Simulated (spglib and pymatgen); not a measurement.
Space group P-1 (No. 2); a = 6.6917 Å, b = 7.5780 Å, c = 7.6846 Å, α = 77.33°, β = 82.87°, γ = 78.03°

```json
[
 {"atom": "W", "site": "2i", "symmetry": "1", "x": "0.1478", "y": "0.2470", "z": "0.1921"},
 {"atom": "S", "site": "2i", "symmetry": "1", "x": "0.6406", "y": "0.0002", "z": "0.7740"},
 {"atom": "Cl", "site": "2i", "symmetry": "1", "x": "0.8543", "y": "0.1601", "z": "0.1442"},
 {"atom": "Cl", "site": "2i", "symmetry": "1", "x": "0.0055", "y": "0.2636", "z": "0.4752"},
 {"atom": "Cl", "site": "2i", "symmetry": "1", "x": "0.1845", "y": "0.3523", "z": "0.8842"},
 {"atom": "Cl", "site": "2i", "symmetry": "1", "x": "0.3375", "y": "0.4574", "z": "0.2156"}
]
```

**Question.** Generate every atomic position in the conventional cell.

**Answer.** 12 atoms, in fractional coordinates:

```csv
atom,x,y,z
W,0.1478,0.2470,0.1921
W,0.8522,0.7530,0.8079
S,0.3594,0.9998,0.2260
S,0.6406,0.0002,0.7740
Cl,0.1457,0.8399,0.8558
Cl,0.8543,0.1601,0.1442
Cl,0.0055,0.2636,0.4752
Cl,0.9945,0.7364,0.5248
Cl,0.1845,0.3523,0.8842
Cl,0.8155,0.6477,0.1158
Cl,0.3375,0.4574,0.2156
Cl,0.6625,0.5426,0.7844
```

Coordinates from mp-979414 of the Materials Project (computed, not measured). (spglib and pymatgen; tolerance 0.01 Å.)
